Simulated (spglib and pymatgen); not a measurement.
Film: LiErSe2, R-3m, hexagonal axes (No. 166), a = b = 4.0167 Å, c = 19.3267 Å, α = β = 90.00°, γ = 120.00°.

Substrate: Si, Fd-3m, origin choice 1 (No. 227), a = b = c = 5.4437 Å, α = β = γ = 90.00°; face (111).

Problem. Find a small coincidence cell for low-index faces of LiErSe2 on Si (111), and its misfit.

Solution. One answer among several that fit: lattice matching after Zur and McGill, cells up to 250 Å², about 3 % in length and 1 % in angle, strain as put on the film; geometry alone, chemistry at the interface ignored.

```
film face  film meshes  substrate meshes  area (Å²)  side 1 (Å)  side 2 (Å)  angle (°)  strain 1 (%)  strain 2 (%)
---------  -----------  ----------------  ---------  ----------  ----------  ---------  ------------  ------------
(001)               12                13      166.8       13.88       13.88       60.0          -0.3          -0.3
(100)             none                 –          –           –           –          –             –             –
(110)                3                10      128.3        6.67       19.25       90.0          -2.6          -2.0
(012)                6                13      166.8       13.88       13.88       60.0          +1.4          +0.1
```

Si: Structure: Materials Project mp-149, relaxed with DFT.

Coordinates from mp-15797 of the Materials Project (computed, not measured). Worked out with spglib and pymatgen to 0.01 Å.
